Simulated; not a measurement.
## ZrSi$_{2}$ in P6/mmm

```cif
data_Si2Zr
_chemical_formula_sum 'Zr1 Si2'
_space_group_name_H-M_alt 'P6/mmm'
_space_group_IT_number 191
_space_group_name_Hall '-P 6 2'
_cell_length_a 4.03496
_cell_length_b 4.03496
_cell_length_c 3.56041
_cell_angle_alpha 90.000
_cell_angle_beta 90.000
_cell_angle_gamma 120.000
loop_
_atom_site_label
_atom_site_type_symbol
_atom_site_symmetry_multiplicity
_atom_site_Wyckoff_symbol
_atom_site_fract_x
_atom_site_fract_y
_atom_site_fract_z
_atom_site_occupancy
Zr1 Zr 1 a 0.00000 0.00000 0.00000 1
Si1 Si 2 d 0.33333 0.66667 0.50000 1
```

Q: What layers does a cut along (001) meet, and what is the surface unit cell?

A: Surface mesh 4.035 Å × 4.035 Å, angle 120.0°, area 14.10 Å². The stacking repeats (up to a lateral shift) every 3.560 Å. Layers (atoms within 0.1 Å grouped), per mesh:

```csv
layer,height (Å),atoms,gap to next (Å)
1,0.00,Si2,1.78
2,1.78,Zr,1.78
```

The structure was relaxed: PBE, not spin-polarised, no dispersion term. The cell is a decorated prototype, which may or may not be a known phase. Analysis: spglib and pymatgen, 0.01 Å.
